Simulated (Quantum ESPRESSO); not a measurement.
```xyz
10
Lattice="0.0000 5.6674 5.6674 5.6674 0.0000 5.6674 5.6674 5.6674 0.0000" Properties=species:S:1:pos:R:3 pbc="T T T"
Rb     8.5011     8.5011     8.5011
Rb     2.8337     2.8337     2.8337
Al     0.0000     0.0000     0.0000
In     5.6674     5.6674     5.6674
Br     2.5396     5.6674     5.6674
Br     8.7953     5.6674     5.6674
Br     5.6674     2.5396     5.6674
Br     5.6674     8.7953     5.6674
Br     5.6674     5.6674     2.5396
Br     5.6674     5.6674     8.7953
```
The cell comes from the Materials Project (a computed structure). It is Rb2AlInBr6 in Fm-3m; whether this form has been observed was not checked. Stability against distortions was not tested.

A lattice sum over point charges, one formal value an element (Rb +1, Al +3, In +1, Br -1), with no Sternheimer factor, costs far less than a self-consistent run. Taken along the main axis of each site's self-consistent tensor, it gives:

| site | V along that axis, point charges (a.u.) |
|---|---|
| Br (atoms 5, 6, 7, 8, 9, 10) | 0.046 |

Q: How do the values of PBE PAW (JTH datasets; density from pw.x of a modified build of Quantum ESPRESSO, gradients reconstructed from it by a script) compare?

A: 
| site | Vzz, PAW (a.u.) | PAW over point charges |
|---|---|---|
| Br | 2.794 | 60 |
  Cores are frozen. Against all-electron runs on small test molecules, this scheme's |Vzz| missed by −5 % on Br.
